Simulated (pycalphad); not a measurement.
All values are pycalphad results on the COST 507 light-alloy database (1999) (1 atm), not direct measurements. These are 1990s assessments: newer ones move some temperatures and phases. Diffusion is slow at the low end, where real alloys seldom reach equilibrium.

Question: How does the equilibrium phase assembly of Al-6.76Ti (at.%) change on cooling from 1577 °C to 227 °C?

Answer: 
```tsv
T (°C)	phases above	phases below
1206.7	LIQUID	AL3M_D022 + LIQUID
664.9	AL3M_D022 + LIQUID	AL3M_D022 + FCC_A1
```
Changes were sought between steps of 50 K, so a narrower field can be missed.

Database names, with the compositions (at.%) that they take in these runs: AL3M_D022: Al 75 Ti 25. FCC_A1 is fcc.
